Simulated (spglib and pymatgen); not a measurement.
# Er(SiRu)2: one structure

```
CELL_PARAMETERS angstrom
     -2.07693     2.07693     4.72998
      2.07693    -2.07693     4.72998
      2.07693     2.07693    -4.72998
ATOMIC_POSITIONS crystal
  Er 0.00000 0.00000 0.00000
  Si 0.63152 0.63152 0.00000
  Si 0.36848 0.36848 0.00000
  Ru 0.25000 0.75000 0.50000
  Ru 0.75000 0.25000 0.50000
```

Question: Give the reciprocal lattice vectors (with 2π) and the volume of the Brillouin zone.

Answer: rows in 1/Å:
```
0.0000  1.5126  0.6642
1.5126  0.0000  0.6642
1.5126  1.5126  0.0000
```

Zone volume 3.039 Å⁻³.

Question: How many irreducible k-points remain of a Γ-centred 11×11×11 mesh, with time reversal?

Answer: 126 of 1331.

Question: Which high-symmetry points and path would a band plot use?

Answer: This is not unique; one that fits is the path of Hinuma et al. (seekpath, lattice type tI2): Γ–X, X–P, P–N, N–Γ, Γ–M, M–S, S_0–Γ, X–R, G–M.

| point | k1 | k2 | k3 |
|---|---|---|---|
| Γ | 0.0000 | 0.0000 | 0.0000 |
| X | 0.0000 | 0.0000 | 0.5000 |
| P | 0.2500 | 0.2500 | 0.2500 |
| N | 0.0000 | 0.5000 | 0.0000 |
| M | 0.5000 | 0.5000 | -0.5000 |
| S | 0.2982 | 0.7018 | -0.2982 |
| S_0 | -0.2982 | 0.2982 | 0.2982 |
| R | -0.0964 | 0.0964 | 0.5000 |
| G | 0.5000 | 0.5000 | -0.0964 |

Coordinates from mp-5022 of the Materials Project (computed, not measured). Analysis: spglib and pymatgen, 0.01 Å.
